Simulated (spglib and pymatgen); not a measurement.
The cell below is in an arbitrary setting: basis, origin, orientation and order of atoms are not standard.

```xyz
22
Lattice="5.3094 10.6187 5.3094 5.3094 0.0000 5.3094 0.0000 5.3094 -5.3094" Properties=species:S:1:pos:R:3 pbc="T T T"
Nd     2.7431     3.4839     1.5189
Nd     5.3978    11.4480     1.5189
Nd     2.7431     6.1386    -1.1358
Nd     5.3978     3.4839     4.1736
O      9.3798     9.6728     8.1556
O      1.4157     1.7088     0.1916
O      4.0704     2.1566     2.8462
O      4.5182     4.8113     0.1916
O      7.1729    12.7753     2.8462
O      6.7251     4.8113     5.5009
O      6.2773     7.4660     2.8462
O      4.0704     7.4660     0.6394
O      4.0704     5.2591     2.8462
O      9.3798    12.7753     5.0531
O      1.4157     4.8113    -2.9109
O      3.6226    10.1206     0.1916
O      6.7251     7.9138     5.5009
O      6.7251    10.1206     3.2940
Sn     5.3978     8.7933     4.1736
Sn     8.0524    11.4480     4.1736
Sn     5.3978     6.1386     1.5189
Sn     8.0524     8.7933     6.8283
```

**Question.** What is the symmetry of this crystal? Give space group, standard cell and sites.

**Answer.** Cubic, point group m-3m, Pearson symbol cF88; the primitive cell holds 22 atoms. Sites, in one of the equivalent choices of origin:

Space group Fd-3m, origin choice 1 (No. 227); a = 10.6187 Å, b = 10.6187 Å, c = 10.6187 Å, α = 90.00°, β = 90.00°, γ = 90.00°

```
atom  site  symmetry       x       y       z
----  ----  --------  ------  ------  ------
Nd     16d      .-3m  0.6250  0.6250  0.6250
Sn     16c      .-3m  0.1250  0.1250  0.1250
O       8b      -43m  0.5000  0.5000  0.5000
O      48f      2.mm  0.0000  0.0000  0.2078
```

The structure is the DFT-relaxed one (GGA, GGA+U or r2SCAN) of Materials Project entry mp-17114. By spglib and pymatgen, symprec 0.01 Å.
